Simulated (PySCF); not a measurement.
Gas-phase reaction: 3 Si₃O₃ + 3 H₂O = c-Si₃H₆ + 6 SiO₂

Energies from PySCF (xtb for GFN2), thermal terms from the rigid-rotor harmonic-oscillator model, ideal gas at 1 bar. † marks an energy on the PBE0/def2-TZVP geometry and frequencies; other levels use their own. 6-31G* has spherical d functions here. All species are closed-shell singlets. B3LYP is the form with VWN-RPA correlation. Si₃O₃, c-Si₃H₆: computed as isolated molecules; such fragments, hydroxides, amides, oligomers or adducts are transient or little studied in the gas. The harmonic model lacks anharmonicity and excited electronic states, which grow with temperature; levels with a mode under 35 cm⁻¹ are left out. Soft modes under 120 cm⁻¹ make the harmonic entropy rough for Si₃O₃.

ΔH° and ΔS° at 298 K: B3LYP/6-31G* 1540 kJ, 144 J/K; B3LYP/def2-TZVP† 1523 kJ, 138 J/K; GFN2-xTB -42 kJ, 135 J/K; HF/def2-TZVP† 1901 kJ, 138 J/K; PBE/def2-TZVP† 1339 kJ, 138 J/K.

Problem. With the heat capacities included, give log10 K (1 bar) at 1400, 1600, 1800, 2000, 2500 K from B3LYP/6-31G*, B3LYP/def2-TZVP†, GFN2-xTB, HF/def2-TZVP†, PBE/def2-TZVP†.

Solution. 
| T (K) | B3LYP/6-31G* | B3LYP/def2-TZVP† | GFN2-xTB | HF/def2-TZVP† | PBE/def2-TZVP† |
|---|---|---|---|---|---|
| 1400 | -49.9 | -49.5 | 8.4 | -63.6 | -42.7 |
| 1600 | -42.6 | -42.4 | 8.2 | -54.7 | -36.4 |
| 1800 | -37.0 | -36.8 | 8.1 | -47.7 | -31.4 |
| 2000 | -32.4 | -32.3 | 8.0 | -42.2 | -27.5 |
| 2500 | -24.2 | -24.2 | 7.9 | -32.1 | -20.3 |
